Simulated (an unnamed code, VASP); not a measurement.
**CdSe (Cadmoselite) in two plane-wave programs**

Wanted: the spread between two codes on one cell, functional and k mesh. The cell comes out of the VASP series on this material, whose earlier steps may have relaxed, scaled or displaced it; both programs get it as it stands.

Calculated with the unnamed code; plane waves, with VASP 6.6.1 beside it; relaxation of cell and atoms at PBEsol and relaxation of cell and atoms at LDA.

## (1) Set-up

Symmetry: P6_3mc, No. 186, hexagonal system. Conventional cell: a = 4.310 Å, b = 4.310 Å, c = 7.030 Å, α = 90.00°, β = 90.00°, γ = 120.00°. Nearest to Cd lie 4 Se at 2.64 Å. Nearest to Se lie 4 Cd at 2.64 Å. Farther neighbours and most contacts between anions are not listed.

Coordinates:

```cif
data_structure
_symmetry_space_group_name_H-M 'P6_3mc'
_symmetry_Int_Tables_number 186
_cell_length_a 4.3102
_cell_length_b 4.3102
_cell_length_c 7.0305
_cell_angle_alpha 90.000
_cell_angle_beta 90.000
_cell_angle_gamma 120.000
_cell_volume 113.11
loop_
_atom_site_label
_atom_site_type_symbol
_atom_site_symmetry_multiplicity
_atom_site_Wyckoff_symbol
_atom_site_fract_x
_atom_site_fract_y
_atom_site_fract_z
_atom_site_occupancy
Cd1 Cd 2 b 0.66667 0.33333 0.50044 1
Se1 Se 2 b 0.66667 0.33333 0.87635 1
```

## (2) VASP: relaxation of cell and atoms, PBEsol

The relaxed volume is the usual yardstick between codes: its relative difference is about their pressure difference at one cell divided by the bulk modulus.

Lines of VASP's logs that name or quote its potential files are left out.

Contents of INCAR:

```
SYSTEM = CdSe
PREC = Accurate
ENCUT = 450
EDIFF = 1E-06
NELM = 100
ISMEAR = 0
SIGMA = 0.03
LREAL = .FALSE.
ALGO = Normal
GGA = PS
NBANDS = 24
LORBIT = 11
LWAVE = .FALSE.
LCHARG = .FALSE.
KPAR = 8
IBRION = 2
NSW = 50
ISIF = 3
EDIFFG = -0.006
```

Contents of POSCAR:

```
CdSe
1.0
    4.3101518474      0.0000000000      0.0000000000
   -2.1550759237      3.7327009940      0.0000000000
    0.0000000000      0.0000000000      7.0304562246
Cd Se
2 2
Direct
    0.6666666667      0.3333333333      0.5004406066
    0.3333333333      0.6666666667      0.0004406066
    0.6666666667      0.3333333333      0.8763493934
    0.3333333333      0.6666666667      0.3763493934
```

Contents of KPOINTS:

```
Automatic mesh
0
Gamma
6 6 4
0 0 0
```

The projector-augmented-wave data sets are Cd and Se (PBE family, release 64).

Launch:

```console
> mpirun -np 8 vasp_std
```

Numbers of over 12 decimals in the logs are rounded to 6 here.

The program printed:

```text
[banner, memory and clock lines left out]
running    8 mpi-ranks, on    1 nodes
 distrk:  each k-point on    1 cores,    8 groups
 distr:  one band on    1 cores,    1 groups

 POSCAR found type information on POSCAR CdSe
 POSCAR found :  2 types and       4 ions
|                                                                             |
|           W    W    AA    RRRRR   N    N  II  N    N   GGGG   !!!           |
|           W    W   A  A   R    R  NN   N  II  NN   N  G    G  !!!           |
|           W    W  A    A  R    R  N N  N  II  N N  N  G       !!!           |
|           W WW W  AAAAAA  RRRRR   N  N N  II  N  N N  G  GGG   !            |
|           WW  WW  A    A  R   R   N   NN  II  N   NN  G    G                |
|           W    W  A    A  R    R  N    N  II  N    N   GGGG   !!!           |
|                                                                             |
|     For optimal performance we recommend to set                             |
|       NCORE = 2 up to number-of-cores-per-socket                            |
|     NCORE specifies how many cores store one orbital (NPAR=cpu/NCORE).      |
|     This setting can greatly improve the performance of VASP for DFT.       |
|     The default, NCORE=1 might be grossly inefficient on modern             |
|     multi-core architectures or massively parallel machines. Do your        |
|     Unfortunately you need to use the default for GW and RPA                |
|     calculations (for HF NCORE is supported but not extensively tested      |
|     yet).                                                                   |
|                                                                             |

|                                                                             |
|               ----> ADVICE to this user running VASP <----                  |
|                                                                             |
|     You enforced a specific xc type in the INCAR file but a different       |
|     [... a line on the potential file left out ...]
|     I HOPE YOU KNOW WHAT YOU ARE DOING!                                     |
|                                                                             |

 LDA part: xc-table for (Slater+PW92), standard interpolation
 POSCAR, INCAR and KPOINTS ok, starting setup
 FFT: planning ... GRIDC
 FFT: planning ... GRID_SOFT
 FFT: planning ... GRID
 WAVECAR not read
 entering main loop
       N       E                     dE             d eps       ncg     rms          rms(c)
DAV:   1     0.219494703371E+03    0.21949E+03   -0.15967E+04  1008   0.120E+03
DAV:   2    -0.255630251126E+01   -0.22205E+03   -0.21717E+03  1176   0.310E+02
DAV:   3    -0.130390021285E+02   -0.10483E+02   -0.10456E+02  1184   0.695E+01
DAV:   4    -0.131087689803E+02   -0.69767E-01   -0.69756E-01  1168   0.555E+00
DAV:   5    -0.131092898803E+02   -0.52090E-03   -0.52087E-03  1232   0.431E-01    0.834E+00
DAV:   6    -0.123857344626E+02    0.72356E+00   -0.15323E+00  1296   0.130E+01    0.666E+00
DAV:   7    -0.123494511291E+02    0.36283E-01   -0.51747E-01  1144   0.389E+00    0.282E+00
DAV:   8    -0.123456451900E+02    0.38059E-02   -0.57828E-02  1088   0.260E+00    0.351E-01
DAV:   9    -0.123449962006E+02    0.64899E-03   -0.83660E-03  1240   0.113E+00    0.107E-01
DAV:  10    -0.123450358525E+02   -0.39652E-04   -0.79452E-04  1096   0.309E-01    0.632E-02
DAV:  11    -0.123451020446E+02   -0.66192E-04   -0.19415E-04  1128   0.100E-01    0.254E-02
DAV:  12    -0.123450843503E+02    0.17694E-04   -0.81376E-05  1240   0.977E-02    0.823E-03
DAV:  13    -0.123450874874E+02   -0.31371E-05   -0.15128E-05  1120   0.186E-02    0.914E-03
DAV:  14    -0.123450862575E+02    0.12299E-05   -0.35157E-06  1016   0.145E-02    0.377E-03
DAV:  15    -0.123450863386E+02   -0.81061E-07   -0.35979E-07   608   0.360E-03
   1 F= -.12345086E+02 E0= -.12345086E+02  d E =-.123451E+02
 curvature:   0.00 expect dE= 0.000E+00 dE for cont linesearch  0.000E+00
 trial: gam= 0.00000 g(F)=  0.327E-05 g(S)=  0.336E-04 ort = 0.000E+00 (trialstep = 0.100E+01)
 search vector abs. value=  0.369E-04
 bond charge predicted
       N       E                     dE             d eps       ncg     rms          rms(c)
DAV:   1    -0.123454882247E+02   -0.40197E-03   -0.94522E-03  1088   0.946E-01    0.146E-01
DAV:   2    -0.123451348216E+02    0.35340E-03   -0.10218E-03  1096   0.378E-01    0.489E-02
DAV:   3    -0.123451007328E+02    0.34089E-04   -0.92215E-05  1104   0.766E-02    0.423E-02
DAV:   4    -0.123450972554E+02    0.34774E-05   -0.97011E-06  1064   0.195E-02    0.631E-03
DAV:   5    -0.123450972122E+02    0.43243E-07   -0.25533E-06   920   0.185E-02
   2 F= -.12345097E+02 E0= -.12345097E+02  d E =-.108736E-04
 trial-energy change:   -0.000011  1 .order   -0.000009   -0.000037    0.000019
 step:   0.6564(harm=  0.6564)  dis= 0.00013  next Energy=   -12.345098 (dE=-0.121E-04)
 reached required accuracy - stopping structural energy minimisation
```

OUTCAR, selected parts (step 2):

```text
ion  position               nearest neighbor table
   1  0.667  0.333  0.500-   4 2.64   4 2.64   4 2.64   3 2.64
   2  0.333  0.667  0.000-   3 2.64   3 2.64   3 2.64   4 2.64
   3  0.667  0.333  0.876-   2 2.64   2 2.64   2 2.64   1 2.64
   4  0.333  0.667  0.376-   1 2.64   1 2.64   1 2.64   2 2.64

  LATTYP: Found a hexagonal cell.
 ALAT       =     4.3101518474
 C/A-ratio  =     1.6311388725

 Subroutine GETGRP returns: Found 12 space group operations
 (whereof  6 operations were pure point group operations)

The static configuration has the point symmetry C_3v.
 The point group associated with its full space group is C_6v.

 Found     21 irreducible k-points:

   k-points           NKPTS =     21   k-points in BZ     NKDIM =     21   number of bands    NBANDS=     24

   dimension x,y,z NGX =    30 NGY =   30 NGZ =   50
   dimension x,y,z NGXF=    60 NGYF=   60 NGZF=  100

   ENCUT  =  450.0 eV  33.07 Ry    5.75 a.u.   7.46  7.46 12.16*2*pi/ulx,y,z

   NELECT =      36.0000    total number of electrons

 k-points in reciprocal lattice and weights: Automatic mesh
   0.00000000  0.00000000  0.00000000       0.007
   0.16666667  0.00000000  0.00000000       0.042
   0.33333333 -0.00000000  0.00000000       0.042
   0.50000000 -0.00000000  0.00000000       0.021
   0.16666667  0.16666667  0.00000000       0.042
   0.33333333  0.16666667  0.00000000       0.083
   0.33333333  0.33333333  0.00000000       0.014
   0.00000000  0.00000000  0.25000000       0.014
   0.16666667  0.00000000  0.25000000       0.083
[...]
0.33333333  0.16666667  0.50000000       0.083
   0.33333333  0.33333333  0.50000000       0.014

 average (electrostatic) potential at core
       1 -39.9137       2 -39.9137       3 -56.4462       4 -56.4462

 E-fermi :   0.9506

 k-point     1 :       0.0000    0.0000    0.0000
  band No.  band energies     occupation
    ...
     14       0.0143      2.00000
     15       0.0143      2.00000
     16       0.7366      2.00000
     17       0.7852      2.00000
     18       0.7852      2.00000
     19       1.3164      0.00000
     20       2.8729      0.00000
     21       6.5591      0.00000
     22       6.5591      0.00000
     23       6.8477      0.00000
    ...

 k-point     2 :       0.1667    0.0000    0.0000
  band No.  band energies     occupation
    ...
     14      -1.0455      2.00000
     15      -0.6564      2.00000
     16      -0.3086      2.00000
     17       0.5271      2.00000
     18       0.5903      2.00000
     19       2.6780      0.00000
     20       3.8432      0.00000
     21       5.9246      0.00000
     22       6.9266      0.00000
     23       6.9283      0.00000
    ...

 k-point     3 :       0.3333   -0.0000    0.0000
  band No.  band energies     occupation
    ...
     14      -2.3069      2.00000
     15      -1.8891      2.00000
     16      -0.8488      2.00000
     17      -0.0790      2.00000
     18       0.2060      2.00000
     19       3.6750      0.00000
     20       4.1274      0.00000
     21       5.7424      0.00000
     22       6.5184      0.00000
     23       7.2016      0.00000
    ...

  Total        0.0165018      0.0165018      0.0218967      0.0000000      0.0000000     -0.0000000
  in kB        0.2339970      0.2339970      0.3104963      0.0000000      0.0000000     -0.0000000
  external PRESSURE =       0.2594968 kB  Pullay stress =       0.0000000 kB

  energy-cutoff  :      450.00
  volume of cell :      112.99
      direct lattice vectors                 reciprocal lattice vectors
     4.308858758  0.000000000  0.000000000     0.232080014  0.133991458  0.000000000
    -2.154429379  3.731581146 -0.000000000     0.000000000  0.267982917  0.000000000
     0.000000000  0.000000000  7.027118522     0.000000000  0.000000000  0.142305839

 POSITION                                       TOTAL-FORCE (eV/Angst)
 -----------------------------------------------------------------------------------
      2.15443      1.24386      3.51685         0.000000      0.000000      0.001250
     -0.00000      2.48772      0.00329        -0.000000     -0.000000      0.001250
      2.15443      1.24386      6.15801        -0.000000      0.000000     -0.001250
     -0.00000      2.48772      2.64445         0.000000      0.000000     -0.001250
 -----------------------------------------------------------------------------------
    total drift:                               -0.000000      0.000000     -0.000190

  FREE ENERGIE OF THE ION-ELECTRON SYSTEM (eV)
  ---------------------------------------------------
  free  energy   TOTEN  =       -12.3450972122 eV

  energy  without entropy=      -12.3450972122  energy(sigma->0) =      -12.34509721

 reached required accuracy - stopping structural energy minimisation

 total charge
# of ion       s       p       d       tot
------------------------------------------
    1        0.446   0.315   9.551  10.312
    2        0.446   0.315   9.551  10.312
    3        1.445   2.378   0.022   3.845
    4        1.445   2.378   0.022   3.845
--------------------------------------------------
tot          3.783   5.386  19.146  28.314

[... 3 further parts left out ...]
```

CONTCAR:

```
CdSe
   1.00000000000000
     4.3088587583721401    0.0000000000000000    0.0000000000000000
    -2.1544293791860700    3.7315811460525334   -0.0000000000000000
     0.0000000000000000    0.0000000000000000    7.0271185224903325
  Cd              Se
     2     2
Direct
     0.6666666667000030    0.3333333332999970    0.5004688437392565
     0.3333333332999970    0.6666666667000030    0.0004688437392565
     0.6666666667000030    0.3333333332999970    0.8763211562607433
     0.3333333332999970    0.6666666667000030    0.3763211562607433
```

The gap is read on the k-mesh alone, so it is an upper bound where the band edges lie off the mesh. The PAW data sets were made with PBE, which is usual practice but a small mismatch for other functionals. The run keeps the 12 symmetry operations of its start, so it cannot find a distortion of lower symmetry.

## (3) the unnamed code: relaxation of cell and atoms, PBEsol

The unnamed code runs on its default PAW (the set named soft_2) files.

The same cell, functional, mesh and smearing now go to the unnamed code, which takes its cutoff from its data sets.

Contents of input.yaml:

```yaml
crystal:
  lattice:
    - [4.3101518474, 0.0, 0.0]
    - [-2.1550759237, 3.732700994, 0.0]
    - [0.0, 0.0, 7.0304562246]
  atoms:
    - { symbol: Cd, position: [0.6666666667, 0.3333333333, 0.5004406066] }
    - { symbol: Cd, position: [0.3333333333, 0.6666666667, 0.0004406066] }
    - { symbol: Se, position: [0.6666666667, 0.3333333333, 0.8763493934] }
    - { symbol: Se, position: [0.3333333333, 0.6666666667, 0.3763493934] }
hamiltonian:
  xc: pbesol
  pseudopotentials: { kind: paw }
kpoints:
  mp_grid: { grid: [6, 6, 4] }
scf:
  occupations: { method: gaussian, width: 0.03 }
relax:
  f_tol: 0.01
  max_steps: 60
  cell: { stress_tol: 0.05 }
output:
  forces: true
  stress: true
```

Launch:

```console
> dft run input.yaml --threads 4 --pin off --max-ram 9216MiB --backend cpu --events-out ev --progress --plain --runs-dir out
```

The program printed:

```text
Engine: dft, aarch64-unknown-linux-gnu
Pseudopotentials: kind: paw
Pseudopotential: Cd, paw, valence charge 20, recommended cutoff 420 eV (normal), Cd.paw
Pseudopotential: Se, paw, valence charge 16, recommended cutoff 420 eV (normal), Se.paw
Functional definition: PBEsol
  exchange = pbesol_x
  correlation = pbesol_c
Crystal: 4 atoms, lattice volume = 113.110 Å³
Basis set: ecut = 420 eV, 2213 PW (Γ), exchange–correlation on 60×60×96 points (8 copies of the dense FFT grid, shifted against one another)
Bands: 44, of which v1, the nominal top of the filled ones, is band 36 counted from 1 (35 counted from 0)
Symmetry: 12 space group operations
Space group: P63mc (ITA 186), of the structure as read, at distance tolerance 4.8e-5 Å
k-points: 21 of 144 (time reversal used)
Non-local potential: Cd, projectors of the file, l = 0: 3, l = 1: 2, l = 2: 2, l = 3: 1
Non-local potential: Se, projectors of the file, l = 0: 2, l = 1: 2, l = 2: 3, l = 3: 1
PAW form: soft (Blöchl's): semilocal exchange-correlation on the pseudo side does not see the compensation charge
PAW frozen core: Cd, regenerated for the run's functional, and the local potential with it (the file was generated under x = pbe(κ = 0.804, μ = 0.219515), c = pbe(β = 0.066725))
PAW frozen core: Se, regenerated for the run's functional, and the local potential with it (the file was generated under x = pbe(κ = 0.804, μ = 0.219515), c = pbe(β = 0.066725))
PAW one-centre angular grid: Cd, 590 points (default); XC on 64 Gauss nodes
PAW one-centre angular grid: Se, 590 points (default); XC on 64 Gauss nodes
Initial density: superposition of atomic densities (neutral atoms: chi_scale 0, normalization atom), corrected by the library's trained network
Initial wavefunctions: pseudopotential atomic-orbital guess
Functional: x = pbesol(κ = 0.804, μ = 0.123457), c = pbesol(β = 0.046)
SCF iter   1: F=—  HF=-27218.817429 eV  |F-HF|=—  |Δ(HF+E_count)|=         —  Δρ=4.17e-3  dr2=2.34e-2  ethr=1.77e-3  ⟨swp⟩=6.2  Hψ=3374  notcnv=0  defer=5
preconditioner: auto → Resta (q_TF=auto, 2.530 Å⁻¹)  ε∞=4.1  [insulator: Δε(μ)=0.487 eV  Ē_g=11.986 eV  σ=0.030 eV  W_gap=1.00  n_scr=34 (ndim 8)  ℏωp=20.9 eV  f_vac=0.203  D(μ)=0.00/eV (n_scr^D=0)  ε∞_Penn≈4.1]
SCF iter   2: F=—  HF=-27218.811478 eV  |F-HF|=—  |Δ(HF+E_count)|=   5.95e-3  Δρ=1.59e-3  dr2=4.37e-3  ethr=3.25e-5  ⟨swp⟩=2.2  Hψ=1607  notcnv=0  defer=63
SCF iter   3: F=—  HF=-27218.810706 eV  |F-HF|=—  |Δ(HF+E_count)|=   7.72e-4  Δρ=5.36e-4  dr2=4.91e-4  ethr=6.07e-6  ⟨swp⟩=2.0  Hψ=1126  notcnv=0  defer=63
SCF iter   4: F=—  HF=-27218.810835 eV  |F-HF|=—  |Δ(HF+E_count)|=   1.29e-4  Δρ=1.82e-4  dr2=5.20e-5  ethr=6.82e-7  ⟨swp⟩=2.0  Hψ=1239  notcnv=0  defer=63
SCF iter   5: F=—  HF=-27218.810920 eV  |F-HF|=—  |Δ(HF+E_count)|=   8.51e-5  Δρ=7.06e-5  dr2=6.82e-6  ethr=7.22e-8  ⟨swp⟩=2.1  Hψ=1264  notcnv=0  defer=63
SCF iter   6: F=—  HF=-27218.810926 eV  |F-HF|=—  |Δ(HF+E_count)|=   5.95e-6  Δρ=2.65e-5  dr2=8.18e-7  ethr=9.47e-9  ⟨swp⟩=2.0  Hψ=1482  notcnv=0  defer=63
SCF iter   7: F=-27218.810928 eV  HF=-27218.810928 eV  |F-HF|=1.33e-7  |Δ(HF+E_count)|=   1.72e-6  Δρ=5.29e-6  dr2=5.08e-8  ethr=1.39e-10  ⟨swp⟩=2.9  Hψ=3431  notcnv=0
SCF 1 converged in 7 iterations: F = -27218.810928 eV  dr2 = 5.08e-8
  greatest PAW one-centre occupation: 1.000 electrons in one spin orbital (limit 2), on the Cd atom at site 1 (counted from 0), in its partial waves of l = 0
relax step   1: F+E_penalty+E_count = -27218.81092777 eV  Δ(F+E_penalty+E_count) = +0.000e0 eV  max|allowed force component| = 3.012e-3 eV/Å  Δτ_max = 0.0000 Å  P = -0.256 GPa  Ω = 113.110 Å³  (7 SCF iters, dr2 threshold 1.00e-7 eV, accepted)
[...]
relax step   2: F+E_penalty+E_count = -27218.81144321 eV  Δ(F+E_penalty+E_count) = -5.154e-4 eV  max|allowed force component| = 3.088e-4 eV/Å  Δτ_max = 0.0003 Å  P = +0.096 GPa  Ω = 112.337 Å³  energy of the carried Pulay correction = +1.211e-4 eV  (5 SCF iters, dr2 threshold 1.82e-7 eV, accepted)
[...]
relax step   3: F+E_penalty+E_count = -27218.81147246 eV  Δ(F+E_penalty+E_count) = -2.925e-5 eV  max|allowed force component| = 3.961e-4 eV/Å  Δτ_max = 0.0001 Å  P = -0.001 GPa  Ω = 112.546 Å³  energy of the carried Pulay correction = +8.825e-5 eV  (4 SCF iters, dr2 threshold 2.52e-8 eV, accepted)
[...]
relax step   4: F+E_penalty+E_count = -27218.81138700 eV  Δ(F+E_penalty+E_count) = +8.546e-5 eV  max|allowed force component| = 4.016e-4 eV/Å  Δτ_max = 0.0000 Å  P = -0.000 GPa  Ω = 112.546 Å³  stress off target by 1.20e-3 GPa  SCF on the basis re-selected at this cell (its energy is not comparable with the rows above)  (5 SCF iters)
basis re-selected at this cell: Δ(F+E_penalty+E_count) = +8.546e-5 eV, ΔP = +0.000 GPa vs the last step (what re-selecting the basis moved, of the pressure what is left beyond the Pulay correction that the steps carried, after the strain that the cell walked since its last selection, with what the two solves' SCF thresholds leave and, on support functions, any second-order correction that the steps lacked; it is no m [...]
SCF converged after 5 iterations
Free energy (F): -27218.811387 eV
Harris-Foulkes:  -27218.811387 eV  (|F-HF|=3.64e-12)
Internal energy: -27218.811387 eV  (E = F + TS)
E sigma→0 (E₀):  -27218.811387 eV
Fermi energy:    7.614644 eV
--- Per-component energies (eV) ---
  E_band       = -1789.541949
  E_kinetic    = 1247.128405
  E_local      = -12783.621895  (includes V_loc(G=0)·N_el)
  E_nonlocal   = -1112.104909
  E_hartree    = 6070.298855
  E_xc         = -557.085503
  E_vxc        = -637.628577  (∫ρ·V_xc dr)
  E_paw        = -11763.686018  (= ΣΔE_a)
  E_vpaw       = -643.911760  (= ΣTr[D̂ρ^β])
  E_aug_tail   = -0.001165  (compensation charges beyond the density's cutoff)
  E_ewald      = -8322.439978
  E_core_change = 2.700820  (= ΣΔE_core)
  E_smearing   = -0.000000  (= −TS)
  E_closure    = 0.000000  (closes the sum)
  Σ components = -27218.811387   (vs F -27218.811387, Δ=0.00e0)
--- Forces (eV/Å), atoms counted from 1 ---
  atom   1  Cd     0.00000000    -0.00000000     0.00040178
  atom   2  Cd    -0.00000000     0.00000000     0.00040178
  atom   3  Se     0.00000000     0.00000000    -0.00040146
  atom   4  Se    -0.00000000     0.00000000    -0.00040146
  max |Σ_I F_I| component: 6.43e-7 eV/Å
--- Stress (GPa, compression-positive) ---
       -0.000118      -0.000000      -0.000000
       -0.000000      -0.000118       0.000000
       -0.000000       0.000000      -0.001202
  P = ⅓ Tr σ = -0.0005 GPa (-0.005 kbar)
--- Relaxed structure (3 steps of the walk, 3 accepted, 1 SCFs on fresh bases) ---
  F+E_penalty+E_count = -27218.81138700 eV   max|allowed force component| = 4.016e-4 eV/Å   (the final SCF, on the basis selected at the relaxed cell)
  cell:  # Å, volume = 112.5461 Å³
    - [4.302952, 0, 0]
    - [-2.151476, 3.726466, -2.292448025569771e-19]
    - [0, -4.3177729790865404e-19, 7.018866]
  atoms:
    - { symbol: Cd, position: [0.666667, 0.333333, 0.500491] }
    - { symbol: Cd, position: [0.333333, 0.666667, 0.000490939] }
    - { symbol: Se, position: [0.666667, 0.333333, 0.876299] }
    - { symbol: Se, position: [0.333333, 0.666667, 0.376299] }
```

It took 6 s on 4 threads of Arm Neoverse V2, shared host; peak memory 0.44 GiB; 22 s of CPU time.

[end of part 1 of 2]

[Lines on the potential files, build, host, timing and source positions are cut from VASP's logs without a mark.]

[Logs are printed without paths, hosts, clocks, repeated set-up lines and the standing remarks that a program may print on its own settings, such as how far it seeks lower states.]

[Hosts, paths, dates, database ids (printed as entryN), source tags and the programs' standing remarks are cut or masked in the printed files.]
